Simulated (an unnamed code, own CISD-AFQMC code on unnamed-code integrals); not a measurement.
CNS, SMILES `[C-]#[N+][S+]` (lower triplet) (charge 1, multiplicity 3). The linear singlet lies higher and needs more than one determinant, so no gap is given.

Cartesian coordinates (Å):
```xyz
3

C     -1.3301    -0.0005     0.0000
N     -0.1074     0.0000     0.0000
S      1.4375     0.0005     0.0000
```
Charge +1, spin multiplicity 3.

Frozen-core energies in cc-pVDZ from the unnamed code at a geometry from B3LYP-D3(BJ)/def2-TZVP; the HF reference has <S^2> = 2.05 and the T1 diagnostic is 0.025.

```csv
level,energy (Ha)
HF,-489.43896
MP2,-489.77952
CCSD,-489.81005
```

Estimate the energies of CCSD(T), CCSDT, phaseless AFQMC, CISD trial (own CISD-AFQMC code on the unnamed code integrals; ±0.39 mHa) and CCSDT(Q), and give each level's difference from CCSDT(Q).


| level | energy (Ha) | difference from CCSDT(Q) (mHa) |
|---|---|---|
| MP2 | -489.77952 | 50.13 |
| CCSD | -489.81005 | 19.60 |
| CCSD(T) | -489.82683 | 2.82 |
| CCSDT | -489.82806 | 1.59 |
| phaseless AFQMC, CISD trial (own CISD-AFQMC code on the unnamed code integrals; ±0.39 mHa) | -489.82942 | 0.23 |
| CCSDT(Q) | -489.82965 | 0.00 |
